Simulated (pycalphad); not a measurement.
An equivalent pycalphad script:

```python
from pycalphad import Database, equilibrium, calculate, variables as v
import numpy as np
db = Database('COST507.tdb')
comps = ['TI', 'NB', 'VA']
phases = ['BCC_A2', 'HCP_A3', 'LIQUID']
eq = equilibrium(db, comps, phases, {v.X('NB'): 0.0204, v.T: np.arange(2850, 499, -75), v.P: 101325, v.N: 1}, output=['HM', 'SM'])
```

Source of the numbers: pycalphad with the COST 507 light-alloy database (1999); pressure 1 atm. These are 1990s assessments: newer ones move some temperatures and phases. Phase fractions are per mole of atoms. Diffusion is slow at the low end, where real alloys seldom reach equilibrium.

Results at three of the temperatures:

```
T = 2100.00 K, P = 101325 Pa, N = 1 mol of atoms
G = -137617 J/mol, H = 77599 J/mol, S = 102.48 J/(mol K)  (SER reference)
chemical potentials (J/mol): Ti -136515, Nb -190507
phase             fraction      x(Ti)      x(Nb)
LIQUID              1.0000     0.9796     0.0204
```

```
T = 2025.00 K, P = 101325 Pa, N = 1 mol of atoms
G = -129993 J/mol, H = 74145 J/mol, S = 100.81 J/(mol K)  (SER reference)
chemical potentials (J/mol): Ti -128941, Nb -180511
phase             fraction      x(Ti)      x(Nb)
LIQUID              1.0000     0.9796     0.0204
```

```
T = 1350.00 K, P = 101325 Pa, N = 1 mol of atoms
G = -71062 J/mol, H = 36031 J/mol, S = 79.33 J/(mol K)  (SER reference)
chemical potentials (J/mol): Ti -70397, Nb -102994
phase             fraction      x(Ti)      x(Nb)
BCC_A2              1.0000     0.9796     0.0204
```

Changes of the phase set, refined by bisection:

```
T (°C)     phases above     phases below
------  ---------------  ---------------
1671.2           LIQUID  BCC_A2 + LIQUID
1670.8  BCC_A2 + LIQUID           BCC_A2
845.3            BCC_A2  BCC_A2 + HCP_A3
```

BCC_A2 is bcc; HCP_A3 is hcp.
